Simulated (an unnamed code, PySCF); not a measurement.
Reaction (SMILES): CC(=O)O -> O=[C]O + [CH3] (CH3) (the C-C bond at the site shown breaks; other sites are not compared here)
Geometries: B3LYP-D3(BJ)/def2-TZVP minima from the unnamed code, one conformer each, not searched for the lowest.

Wanted: bond dissociation energy (enthalpy at 298 K, with B3LYP-D3(BJ) rigid-rotor harmonic-oscillator terms from PySCF), in kJ/mol. Valence correlation only, unless marked. Open shells are spin-unrestricted. Spin-orbit coupling is left out. Non-relativistic unless marked X2C. CBS(X,Y): correlation extrapolated as X^-3; Hartree-Fock from the larger set. [CCSD(T)-MP2]/basis is that difference in the basis named.

```
level                                                                 program  bond dissociation energy (kJ/mol)
-------------------------------------------------------------  --------------  ---------------------------------
HF/STO-3G                                                             unnamed                              350.6
RI-HF/cc-pVQZ                                                         unnamed                              290.0
SVWN5/def2-TZVPD                                                      unnamed                              461.5
PBE-D4/def2-TZVPD                                             unnamed + dftd4                              389.7
BHLYP-D4/def2-TZVPD                                           unnamed + dftd4                              378.4
M06-2X/def2-TZVPD                                                       PySCF                              403.1
HSE06/def2-TZVPD                                                      unnamed                              388.5
LC-wPBE-D3(BJ)/def2-TZVPD                                     unnamed + dftd3                              392.3
B2GP-PLYP-D3(BJ)/def2-TZVPD                                   unnamed + dftd3                              390.1
B2PLYP-D4/def2-TZVPD                                          unnamed + dftd4                              385.3
RI-MP2/aug-cc-pVQZ                                                    unnamed                              414.8
SCS-MP2/cc-pwCVTZ                                                     unnamed                              404.9
CCSD/aug-cc-pVTZ                                                      unnamed                              388.1
X2C-CCSD(T)/cc-pVTZ-DK                                                unnamed                              391.0
RI-MP2/CBS(aug-cc-pVTZ,aug-cc-pVQZ)+[CCSD(T)-MP2]/aug-cc-pVTZ         unnamed                              401.1
```
